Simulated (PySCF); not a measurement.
Gas-phase reaction: 2 AlHCl₂ → AlH₂Cl + AlCl₂ + Cl

Method: PySCF energies plus ideal-gas RRHO corrections (1 bar). † marks an energy on the PBE0/def2-TZVP geometry and frequencies. CCSD(T) freezes the core. Open shells (unrestricted): AlCl₂ (multiplicity 2), Cl (multiplicity 2); the rest are closed-shell singlets. Spin-orbit splitting is ignored; it lowers the true energy and changes the entropy of Cl. B3LYP is the form with VWN-RPA correlation. AlHCl₂, AlH₂Cl: computed as isolated molecules; such fragments, hydroxides, amides, oligomers or adducts are transient or little studied in the gas. CCSD(T) isn't extrapolated to the basis-set limit.

```
level                ΔH°(298 K), kJ
-------------------  --------------
B3LYP/def2-TZVP†                471
BLYP/def2-TZVP†                 462
CCSD(T)/def2-TZVPP†               ?
M06-2X/def2-TZVP†               488
PBE/def2-TZVP†                    ?
ωB97M-V/def2-TZVP†                ?
```

**Question.** What belongs in the gaps?

**Answer.** 
- CCSD(T)/def2-TZVPP†, ΔH°(298 K), kJ: 487
- PBE/def2-TZVP†, ΔH°(298 K), kJ: 481
- ωB97M-V/def2-TZVP†, ΔH°(298 K), kJ: 506
